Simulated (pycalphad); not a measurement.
An equivalent pycalphad script:

```python
from pycalphad import Database, equilibrium, calculate, variables as v
import numpy as np
db = Database('COST507.tdb')
comps = ['FE', 'TI', 'VA']
phases = ['BCC_A2', 'FCC_A1', 'FETI', 'HCP_A3', 'LAVES_C14', 'LIQUID']
eq = equilibrium(db, comps, phases, {v.X('TI'): 0.0138, v.T: np.arange(2150, 499, -50), v.P: 101325, v.N: 1}, output=['HM', 'SM'])
```

CALPHAD calculation (pycalphad, COST 507 light-alloy database (1999)), 1 atm. The database dates from 1999; later assessments differ in places, in temperatures and in the compounds included. Amounts are mole fractions of atoms. Kinetics are ignored, which matters at the lower temperatures.

Results at three of the temperatures:

```
T = 1750.00 K, P = 101325 Pa, N = 1 mol of atoms
G = -104254 J/mol, H = 55265 J/mol, S = 91.15 J/(mol K)  (SER reference)
chemical potentials (J/mol): Fe -102856, Ti -204153
phase             fraction      x(Fe)      x(Ti)
BCC_A2              1.0000     0.9862     0.0138
```

```
T = 950.00 K, P = 101325 Pa, N = 1 mol of atoms
G = -40187 J/mol, H = 21606 J/mol, S = 65.05 J/(mol K)  (SER reference)
chemical potentials (J/mol): Fe -39110, Ti -117141
phase             fraction      x(Fe)      x(Ti)
BCC_A2              1.0000     0.9862     0.0138
```

```
T = 750.00 K, P = 101325 Pa, N = 1 mol of atoms
G = -28225 J/mol, H = 12794 J/mol, S = 54.69 J/(mol K)  (SER reference)
chemical potentials (J/mol): Fe -27159, Ti -104389
phase             fraction      x(Fe)      x(Ti)
BCC_A2              0.9730     0.9948     0.0052
LAVES_C14           0.0270     0.6764     0.3236
```

Changes of the phase set, refined by bisection:

```tsv
T (°C)	phases above	phases below
1518.5	liquid	bcc + liquid
1487.2	bcc + liquid	bcc
654.0	bcc	bcc + LAVES_C14
```

Database names, with the compositions (at.%) that they take in these runs: LAVES_C14: Fe 67-69 Ti 31-33. BCC_A2 is bcc.
